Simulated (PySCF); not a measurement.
C₃H₆O₂Si, SMILES C[C@H]1O[SiH2]C1=O. Heavy atoms are numbered as in [CH3:1][C@H:2]1[O:3][SiH2:4][C:5]1=[O:6]. Hydrogens are named by the atom that carries them.

Geometry: PBE0-D3(BJ)/def2-SVP. The structure was generated by enumeration; whether it is a known compound was not checked.

These are PBE0/pcSseg-1 (PySCF) values and carry that method's errors.

GIAO shieldings, no solvent; atoms alike by connectivity are averaged. δ = σ(ref) − σ: ¹³C against TMS (σ = 186.3 ppm); ¹⁷O against H2O (σ = 334.2 ppm); ²⁹Si against TMS (σ = 352.7 ppm); ¹H against TMS (σ = 31.56 ppm), references at their B3LYP-D3(BJ)/def2-TZVP geometries, non-relativistic.

Computed chemical shifts:
```tsv
nucleus	atoms	count	δ (ppm)
¹³C	C5	1	245.4
¹³C	C2 (CH)	1	108.5
¹³C	C1 (CH3)	1	21.4
¹⁷O	O6	1	807.5
¹⁷O	O3	1	60.5
²⁹Si	Si4 (SiH2)	1	24.1
¹H	H on Si4	2	6.31
¹H	H on C2	1	5.29
¹H	H on C1	3	1.63
```
